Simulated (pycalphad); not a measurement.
All values are pycalphad results on the COST 507 light-alloy database (1999) (1 atm), not direct measurements. The database dates from 1999; later assessments differ in places, in temperatures and in the compounds included. Phase fractions are per mole of atoms.

Problem. Give the equilibrium state of Sn-3.45Al (at.%) at 530 K.

Solution. 
```
T = 530.00 K, P = 101325 Pa, N = 1 mol of atoms
G = -29207 J/mol, H = 14144 J/mol, S = 81.80 J/(mol K)  (SER reference)
chemical potentials (J/mol): Sn -29649, Al -16849
phase             fraction      x(Sn)      x(Al)
LIQUID              0.9929     0.9724     0.0276
FCC_A1              0.0071   6.73e-05     0.9999
```

Problem. Give the equilibrium state of Sn-3.45Al (at.%) at 430 K.

Solution. BCT_A5, fraction 0.969, with 0.37 Al at.%; FCC_A1, fraction 0.031, with >99.99 Al at.%.

FCC_A1 is fcc; BCT_A5 is bct (Sn).
